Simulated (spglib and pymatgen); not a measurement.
# Cs$_{2}$Te(MoO$_{4}$)$_{3}$ structure problem

A powder of Cs2Te(MoO4)3 is hexagonal.

Simulated powder pattern, Cu Kα, λ = 1.54184 Å (kinematic, ideal powder, no thermal factors, no anomalous dispersion; the 18 strongest lines at most, above 1 %, up to 2θ = 90°):

```
2θ (°)  I/Imax (%)
------  ----------
23.70           27
25.18           59
27.43          9.1
27.63          100
28.24           15
28.34           67
30.93           10
31.47           16
42.58           19
44.17           26
45.44           23
48.49           32
51.70           16
55.41           19
57.06          8.5
57.12          8.5
67.66           13
70.90          8.2
```

Problem. Index the lines and give the lattice centring and cell parameters.

Solution. Centring P, a = 7.510 Å, b = 7.510 Å, c = 12.641 Å, α = 90.00°, β = 90.00°, γ = 120.00°. Lines: 23.70° (1 1 -2 0), 25.18° (1 0 -1 3), 27.43° (2 0 -2 0), 27.63° (1 1 -2 2), 28.24° (0004), 28.34° (2 0 -2 1), 30.93° (2 0 -2 2), 31.47° (1 0 -1 4), 42.58° (2 1 -3 3)+(1 2 -3 3), 44.17° (3 0 -3 2), 45.44° (2 0 -2 5), 48.49° (2 2 -4 0), 51.70° (2 0 -2 6), 55.41° (3 1 -4 3)+(1 3 -4 3), 57.06° (2 2 -4 4), 57.12° (4 0 -4 1), 67.66° (1 4 -5 2)+(4 1 -5 2), 70.90° (1 2 -3 8)+(2 1 -3 8). The structure behind the pattern has space group P6₃ (No. 173); the lines alone need not fix it.

Structure: Materials Project mp-562767, relaxed with DFT. Analysis: spglib and pymatgen, 0.01 Å.
